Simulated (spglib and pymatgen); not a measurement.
Space group C2/c (No. 15); a = 10.226 Å, b = 6.446 Å, c = 8.121 Å, α = γ = 90.00°, β = 91.18°

```csv
atom,site,symmetry,x,y,z
Eu,4e,2,0.0000,0.0878,0.7500
C,8f,1,0.1194,0.3673,0.1015
S,8f,1,0.2974,0.0625,0.3266
N,8f,1,0.0595,0.2212,0.0500
```

List all atoms of the conventional cell.

28 atoms, in fractional coordinates:

```
atom       x       y       z
----  ------  ------  ------
Eu    0.0000  0.0878  0.7500
Eu    0.0000  0.9122  0.2500
Eu    0.5000  0.4122  0.2500
Eu    0.5000  0.5878  0.7500
C     0.1194  0.3673  0.1015
C     0.1194  0.6327  0.6015
C     0.3806  0.1327  0.8985
C     0.3806  0.8673  0.3985
C     0.6194  0.1327  0.6015
C     0.6194  0.8673  0.1015
C     0.8806  0.3673  0.3985
C     0.8806  0.6327  0.8985
S     0.2026  0.4375  0.6734
S     0.2026  0.5625  0.1734
S     0.2974  0.0625  0.3266
S     0.2974  0.9375  0.8266
S     0.7026  0.0625  0.1734
S     0.7026  0.9375  0.6734
S     0.7974  0.4375  0.8266
S     0.7974  0.5625  0.3266
N     0.0595  0.2212  0.0500
N     0.0595  0.7788  0.5500
N     0.4405  0.2788  0.9500
N     0.4405  0.7212  0.4500
N     0.5595  0.2788  0.5500
N     0.5595  0.7212  0.0500
N     0.9405  0.2212  0.4500
N     0.9405  0.7788  0.9500
```

Structure: Materials Project mp-22175, relaxed with DFT. Worked out with spglib and pymatgen to 0.01 Å.
